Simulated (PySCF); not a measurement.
Computed Raman spectrum (relative Raman activity) of a molecule C₂H₃BF₂O. The structure is a stationary point at B3LYP-D3(BJ)/def2-SVP. One conformer was computed; it need not be the lowest. Calculation: B3LYP-D3(BJ)/def2-SVP in PySCF. Frequencies are harmonic and unscaled.

```tsv
ν (cm⁻¹)	relative intensity
625	2.5
810	4.9
888	5.0
1042	4.0
1142	3.7
1157	3.4
1186	2.8
1199	2.0
1315	2.8
1405	2.7
1469	8.1
1552	2.3
3065	61
3075	100
3143	55
```

Task: Which molecule gave these data?
A. OB(F)/C=C/F
B. C=COB(F)F
C. FB1OC[C@H]1F
D. O=CB(F)CF

Result: C, FB1OC[C@H]1F
